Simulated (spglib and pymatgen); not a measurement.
A powder of Rb(CoSe)₂ is tetragonal.

Simulated powder pattern, Cu Kα, λ = 1.54184 Å (kinematic, ideal powder, no thermal factors, no anomalous dispersion; the 18 strongest lines at most, above 1 %, up to 2θ = 90°):

| 2θ (°) | I/Imax (%) |
|---|---|
| 12.69 | 33 |
| 25.54 | 6.1 |
| 29.82 | 100 |
| 32.32 | 10 |
| 34.85 | 25 |
| 41.63 | 15 |
| 46.36 | 33 |
| 48.26 | 4.1 |
| 51.30 | 46 |
| 52.47 | 3.8 |
| 56.10 | 32 |
| 64.66 | 8.4 |
| 67.64 | 10 |
| 72.58 | 5.4 |
| 75.64 | 6.7 |
| 78.40 | 4.1 |
| 83.22 | 8.4 |
| 89.68 | 18 |

### Question
Index the lines and give the lattice centring and cell parameters.

### Answer
Centring I, a = b = 3.917 Å, c = 13.952 Å, α = β = γ = 90.00°. Lines: 12.69° (002), 25.54° (004), 29.82° (103), 32.32° (110), 34.85° (112), 41.63° (114), 46.36° (200), 48.26° (202), 51.30° (116), 52.47° (008), 56.10° (213), 64.66° (109), 67.64° (220), 72.58° (208), 75.64° (303), 78.40° (312), 83.22° (219), 89.68° (316). The structure behind the pattern has space group I4/mmm (No. 139); the lines alone need not fix it.

Coordinates from mp-570091 of the Materials Project (computed, not measured). Worked out with spglib and pymatgen to 0.01 Å.
